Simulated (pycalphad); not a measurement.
**Phase fractions of Al-0.3Mn-1.18Fe (at.%)**

CALPHAD calculation (pycalphad, COST 507 light-alloy database (1999)), 1 atm. These are 1990s assessments: newer ones move some temperatures and phases. Phase fractions are per mole of atoms. Diffusion is slow at the low end, where real alloys seldom reach equilibrium.

```json
[
 {"T (°C)": "727", "LIQUID": "1.000", "AL13FE4": "-", "FCC_A1": "-", "AL6MN": "-"},
 {"T (°C)": "677", "LIQUID": "0.989", "AL13FE4": "0.011", "FCC_A1": "-", "AL6MN": "-"},
 {"T (°C)": "627", "LIQUID": "-", "AL13FE4": "0.053", "FCC_A1": "0.941", "AL6MN": "0.006"},
 {"T (°C)": "577", "LIQUID": "-", "AL13FE4": "0.047", "FCC_A1": "0.932", "AL6MN": "0.021"},
 {"T (°C)": "527", "LIQUID": "-", "AL13FE4": "0.042", "FCC_A1": "0.926", "AL6MN": "0.032"},
 {"T (°C)": "477", "LIQUID": "-", "AL13FE4": "0.038", "FCC_A1": "0.922", "AL6MN": "0.040"},
 {"T (°C)": "427", "LIQUID": "-", "AL13FE4": "0.035", "FCC_A1": "0.919", "AL6MN": "0.046"},
 {"T (°C)": "377", "LIQUID": "-", "AL13FE4": "0.032", "FCC_A1": "0.917", "AL6MN": "0.051"},
 {"T (°C)": "327", "LIQUID": "-", "AL13FE4": "0.029", "FCC_A1": "0.915", "AL6MN": "0.056"},
 {"T (°C)": "277", "LIQUID": "-", "AL13FE4": "0.025", "FCC_A1": "0.913", "AL6MN": "0.062"},
 {"T (°C)": "227", "LIQUID": "-", "AL13FE4": "0.022", "FCC_A1": "0.910", "AL6MN": "0.068"}
]
```

Database names, with the compositions (at.%) that they take in these runs: AL13FE4: Al 76 Fe 21-23 Mn 1; AL6MN: Al 86 Fe 8-10 Mn 4-6. FCC_A1 is fcc.
